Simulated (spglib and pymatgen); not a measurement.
## Y$_{3}$AlNiS$_{7}$: a form to analyse

```
CELL_PARAMETERS angstrom
      9.53900     0.00000     0.00000
     -4.76950     8.26102     0.00000
      0.00000     0.00000     6.16810
ATOMIC_POSITIONS crystal
  Y  0.15079 0.37557 0.72242
  Y  0.77522 0.15079 0.22242
  Y  0.62443 0.77522 0.72242
  Y  0.84921 0.62443 0.22242
  Y  0.22478 0.84921 0.72242
  Y  0.37557 0.22478 0.22242
  Al 0.33333 0.66667 0.15348
  Al 0.66667 0.33333 0.65348
  Ni 0.00000 0.00000 0.55105
  Ni 0.00000 0.00000 0.05105
  S  0.09758 0.23139 0.31794
  S  0.86619 0.09758 0.81794
  S  0.76861 0.86619 0.31794
  S  0.90242 0.76861 0.81794
  S  0.13381 0.90242 0.31794
  S  0.23139 0.13381 0.81794
  S  0.42920 0.51853 0.99603
  S  0.91067 0.42920 0.49603
  S  0.48147 0.91067 0.99603
  S  0.57080 0.48147 0.49603
  S  0.08933 0.57080 0.99603
  S  0.51853 0.08933 0.49603
  S  0.33333 0.66667 0.51427
  S  0.66667 0.33333 0.01427
```

Task: Compute the reciprocal basis b1, b2, b3 (a_i·b_j = 2π δ_ij).

Result: rows in 1/Å:
```
0.6587  0.3803  0.0000
0.0000  0.7606  0.0000
0.0000  0.0000  1.0187
```

Zone volume 0.5103 Å⁻³.

Task: How many irreducible k-points remain of a Γ-centred 6×6×7 mesh, with time reversal?

Result: 32 of 252.

Task: Give a standard band path and its points in this reciprocal basis.

Result: One answer among several that fit: the path of Hinuma et al. (seekpath, lattice type hP2): Γ–M, M–K, K–Γ, Γ–A, A–L, L–H, H–A, L–M, H–K.

```tsv
point	k1	k2	k3
Γ	0.0000	0.0000	0.0000
M	0.5000	0.0000	0.0000
K	0.3333	0.3333	0.0000
A	0.0000	0.0000	0.5000
L	0.5000	0.0000	0.5000
H	0.3333	0.3333	0.5000
```

Structure: Materials Project mp-1190741, relaxed with DFT. By spglib and pymatgen, symprec 0.01 Å.
